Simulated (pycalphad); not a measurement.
Computed with pycalphad from the COST 507 light-alloy database (1999), at 1 atm. The data set is of 1999 and partly superseded. Phase fractions are per mole of atoms.

### Question
Give the equilibrium state of Al-25.88Ta (wt.%) at 1375 K.

### Answer
liquid, fraction 0.822, with 4.0 Ta wt.%; AL3M_D022, fraction 0.178, with 69.1 Ta wt.%.

### Question
Give the equilibrium state of Al-25.88Ta (wt.%) at 725 K.

### Answer
fcc, fraction 0.803, with 0.11 Ta wt.%; AL3M_D022, fraction 0.197, with 69.1 Ta wt.%.

Database names, with the compositions (at.%) that they take in these runs: AL3M_D022: Al 75 Ta 25.
